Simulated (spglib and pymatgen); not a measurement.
Simulated powder pattern, Cu Kα, λ = 1.54184 Å (kinematic, ideal powder, no thermal factors, no anomalous dispersion; the 14 strongest lines at most, above 1 %, up to 2θ = 90°):

```csv
2θ (°),I/Imax (%)
15.14,31
29.84,37
30.55,37
30.82,22
33.62,100
43.23,39
52.96,34
56.28,30
62.38,30
64.21,17
70.67,8.8
80.94,11
87.30,12
87.85,15
```

Task: To which candidate does the pattern belong?
A. Sr3Ga4O9, P-1 (No. 2), a = 6.7648 Å, b = 8.0490 Å, c = 9.7389 Å, α = 85.14°, β = 72.61°, γ = 74.33°
B. Lu2TiO5, Pnma (No. 62), a = 10.1120 Å, b = 3.5854 Å, c = 11.0639 Å, α = β = γ = 90.00°
C. NaLuO2, I4₁/amd, origin choice 1 (No. 141), a = b = 4.5337 Å, c = 10.1209 Å, α = β = γ = 90.00°
D. LuGaO3, P6₃/mmc (No. 194), a = b = 3.4579 Å, c = 11.7053 Å, α = β = 90.00°, γ = 120.00°

Result: D, LuGaO3, P6₃/mmc (No. 194), a = b = 3.4579 Å, c = 11.7053 Å, α = β = 90.00°, γ = 120.00°

Other candidates: Lu2TiO5, DFT-relaxed, Materials Project mp-771031; Sr3Ga4O9, DFT-relaxed, Materials Project mp-30158; NaLuO2, DFT-relaxed, Materials Project mp-754043.

Structure: Materials Project mp-755342, relaxed with DFT. Analysis: spglib and pymatgen, 0.01 Å.
